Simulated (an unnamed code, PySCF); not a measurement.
Gas-phase reaction in SMILES: CC(C)O [propan-2-ol] → [CH2]C(C)O + H atom (the C-H bond at the site shown breaks; other sites are not compared here)
Structures are relaxed separately at B3LYP-D3(BJ)/def2-TZVP in the unnamed code, one conformer each, not searched for the lowest.

Property: bond dissociation energy (enthalpy at 298 K, with B3LYP-D3(BJ) rigid-rotor harmonic-oscillator terms from PySCF), in kcal/mol. Valence correlation only, unless marked. Open shells are spin-unrestricted. Spin-orbit coupling is left out. Non-relativistic. CBS marks a two-point X^-3 extrapolation of the correlation energy; Hartree-Fock from the larger set. The bracket is a focal-point correction in the basis named.

```tsv
level	program	bond dissociation energy (kcal/mol)
revPBE-D4/def2-TZVPD	unnamed code + dftd4	97.7
B97M-V/def2-TZVPD	unnamed code	…
B3LYP/def2-TZVPD	unnamed code	100.0
PBE0/6-31G*	unnamed code	100.5
BHLYP-D3(BJ)/def2-TZVPD	unnamed code + dftd3	…
LC-wPBE-D4/def2-TZVPD	unnamed code + dftd4	…
B2PLYP-D3(BJ)/def2-TZVPD	unnamed code + dftd3	100.5
RI-MP2/CBS(cc-pVTZ,cc-pVQZ)+[CCSD(T)-MP2]/cc-pVDZ	unnamed code	…
```

**Question.** Some entries are withheld; supply them.

**Answer.** 
- B97M-V/def2-TZVPD, bond dissociation energy (kcal/mol): 100.7
- BHLYP-D3(BJ)/def2-TZVPD, bond dissociation energy (kcal/mol): 99.4
- LC-wPBE-D4/def2-TZVPD, bond dissociation energy (kcal/mol): 98.8
- RI-MP2/CBS(cc-pVTZ,cc-pVQZ)+[CCSD(T)-MP2]/cc-pVDZ, bond dissociation energy (kcal/mol): 104.0
